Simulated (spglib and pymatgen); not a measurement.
Dy$_{3}$CuSiSe$_{7}$ in P6₃

Space group P6₃ (No. 173); a = b = 10.3427 Å, c = 6.0171 Å, α = β = 90.00°, γ = 120.00°

```
atom  site  symmetry       x       y       z
----  ----  --------  ------  ------  ------
Dy      6c         1  0.3556  0.2238  0.2404
Si      2b       3..  0.3333  0.6667  0.3291
Cu      2a       3..  0.0000  0.0000  0.1896
Se      2b       3..  0.6667  0.3333  0.4513
Se      6c         1  0.1004  0.5796  0.4846
Se      6c         1  0.0987  0.2615  0.2107
```

Question: State what symmetry allows for the dielectric, piezoelectric and elastic tensors.

Answer: 
```
Quantity                                                                               Result
------------------------  -------------------------------------------------------------------
Point group                                                                                 6
Centre of inversion                                                                        no
Chiral (Sohncke) group                                                                    yes
Spontaneous polarisation                                                allowed, components z
Dielectric tensor                                       2 independent; non-zero ε11, ε22, ε33
Piezoelectric tensor                4 independent; non-zero d14, d15, d24, d25, d31, d32, d33
Elastic tensor            5 independent; non-zero C11, C12, C13, C22, C23, C33, C44, C55, C66
```

(Cartesian frame: a along x, b in the xy plane; Voigt indices.)

Structure: Materials Project mp-569557, relaxed with DFT. Analysis: spglib and pymatgen, 0.01 Å.
